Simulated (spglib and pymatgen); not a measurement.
Ba(NdS2)2 structure problem

```cif
data_Ba4Nd8S16
_chemical_formula_sum 'Ba4 Nd8 S16'
_space_group_name_H-M_alt 'Pnma'
_space_group_IT_number 62
_space_group_name_Hall '-P 2ac 2n'
_cell_length_a 12.41079
_cell_length_b 4.19899
_cell_length_c 14.94209
_cell_angle_alpha 90.000
_cell_angle_beta 90.000
_cell_angle_gamma 90.000
loop_
_atom_site_label
_atom_site_type_symbol
_atom_site_symmetry_multiplicity
_atom_site_Wyckoff_symbol
_atom_site_fract_x
_atom_site_fract_y
_atom_site_fract_z
_atom_site_occupancy
Ba1 Ba 4 c 0.25297 0.25000 0.34123 1
Nd1 Nd 4 c 0.42242 0.25000 0.10716 1
Nd2 Nd 4 c 0.07575 0.75000 0.10464 1
S1 S 4 c 0.01608 0.25000 0.21760 1
S2 S 4 c 0.13159 0.25000 0.97908 1
S3 S 4 c 0.21128 0.25000 0.67459 1
S4 S 4 c 0.07707 0.75000 0.41974 1
```

Task: Compute the powder pattern for Fe Kα radiation (λ = 1.93735 Å).

Result: Simulated powder pattern, Fe Kα, λ = 1.93735 Å (kinematic, ideal powder, no thermal factors, no anomalous dispersion; the 30 strongest lines at most, above 1 %, up to 2θ = 90°):

| 2θ (°) | I/Imax (%) | hkl |
|---|---|---|
| 23.42 | 13 | (202) |
| 27.73 | 9.9 | (011) |
| 30.06 | 45 | (004) |
| 31.05 | 100 | (302) |
| 31.42 | 7.8 | (104) |
| 32.03 | 65 | (112) |
| 32.35 | 34 | (210) |
| 36.32 | 38 | (113) |
| 39.15 | 17 | (311) |
| 39.52 | 11 | (402) |
| 41.68 | 14 | (114) |
| 44.74 | 41 | (214) |
| 44.91 | 14 | (313) |
| 45.68 | 29 | (410) |
| 46.35 | 9.7 | (411) |
| 49.56 | 21 | (206) |
| 54.00 | 14 | (306) |
| 54.64 | 16 | (116) |
| 54.95 | 27 | (020) |
| 55.66 | 23 | (414) |
| 55.85 | 14 | (600) |
| 56.27 | 19 | (512) |
| 57.16 | 14 | (216) |
| 63.91 | 12 | (024) |
| 64.47 | 28 | (322) |
| 64.73 | 15 | (604) |
| 77.12 | 12 | (226) |
| 80.68 | 11 | (326)+(714) |
| 82.21 | 10 | (620) |
| 89.93 | 14 | (624) |

Coordinates from mp-866306 of the Materials Project (computed, not measured). By spglib and pymatgen, symprec 0.01 Å.
